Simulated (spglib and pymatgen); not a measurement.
# Cs$_{2}$TeO$_{4}$ structure problem

```yaml
crystal:
  lattice:
    - [8.53800, 0.00000, 0.00000]
    - [0.00000, 6.68131, 0.00000]
    - [0.00000, 0.00000, 11.70050]
  atoms:
    - { symbol: Cs, position: [0.16741, 0.75000, 0.91686] }
    - { symbol: Cs, position: [0.83259, 0.25000, 0.08314] }
    - { symbol: Cs, position: [0.33259, 0.25000, 0.41686] }
    - { symbol: Cs, position: [0.66741, 0.75000, 0.58314] }
    - { symbol: Cs, position: [0.50149, 0.25000, 0.78768] }
    - { symbol: Cs, position: [0.49851, 0.75000, 0.21232] }
    - { symbol: Cs, position: [0.99851, 0.75000, 0.28768] }
    - { symbol: Cs, position: [0.00149, 0.25000, 0.71232] }
    - { symbol: Te, position: [0.21942, 0.75000, 0.57899] }
    - { symbol: Te, position: [0.78058, 0.25000, 0.42101] }
    - { symbol: Te, position: [0.28058, 0.25000, 0.07899] }
    - { symbol: Te, position: [0.71942, 0.75000, 0.92101] }
    - { symbol: O, position: [0.80714, 0.75000, 0.06373] }
    - { symbol: O, position: [0.19286, 0.25000, 0.93627] }
    - { symbol: O, position: [0.69286, 0.25000, 0.56373] }
    - { symbol: O, position: [0.30714, 0.75000, 0.43627] }
    - { symbol: O, position: [0.28848, 0.97275, 0.65413] }
    - { symbol: O, position: [0.71152, 0.02725, 0.34587] }
    - { symbol: O, position: [0.21152, 0.02725, 0.15413] }
    - { symbol: O, position: [0.78848, 0.97275, 0.84587] }
    - { symbol: O, position: [0.78848, 0.52725, 0.84587] }
    - { symbol: O, position: [0.21152, 0.47275, 0.15413] }
    - { symbol: O, position: [0.71152, 0.47275, 0.34587] }
    - { symbol: O, position: [0.28848, 0.52725, 0.65413] }
    - { symbol: O, position: [0.99360, 0.25000, 0.42889] }
    - { symbol: O, position: [0.00640, 0.75000, 0.57111] }
    - { symbol: O, position: [0.50640, 0.75000, 0.92889] }
    - { symbol: O, position: [0.49360, 0.25000, 0.07111] }
```

Question: Convert this structure to an XYZ file.

Answer: 
```xyz
28
Lattice="8.5380 0.0000 0.0000 0.0000 6.6813 0.0000 0.0000 0.0000 11.7005" Properties=species:S:1:pos:R:3 pbc="T T T"
Cs     1.4293     5.0110    10.7277
Cs     7.1087     1.6703     0.9728
Cs     2.8397     1.6703     4.8775
Cs     5.6983     5.0110     6.8230
Cs     4.2817     1.6703     9.2162
Cs     4.2563     5.0110     2.4843
Cs     8.5253     5.0110     3.3660
Cs     0.0127     1.6703     8.3345
Te     1.8734     5.0110     6.7745
Te     6.6646     1.6703     4.9260
Te     2.3956     1.6703     0.9242
Te     6.1424     5.0110    10.7763
O      6.8914     5.0110     0.7457
O      1.6466     1.6703    10.9548
O      5.9156     1.6703     6.5959
O      2.6224     5.0110     5.1046
O      2.4630     6.4992     7.6536
O      6.0750     0.1821     4.0469
O      1.8060     0.1821     1.8034
O      6.7320     6.4992     9.8971
O      6.7320     3.5227     9.8971
O      1.8060     3.1586     1.8034
O      6.0750     3.1586     4.0469
O      2.4630     3.5227     7.6536
O      8.4834     1.6703     5.0182
O      0.0546     5.0110     6.6823
O      4.3236     5.0110    10.8685
O      4.2144     1.6703     0.8320
```

The structure is the DFT-relaxed one (GGA, GGA+U or r2SCAN) of Materials Project entry mp-669353. (spglib and pymatgen; tolerance 0.01 Å.)
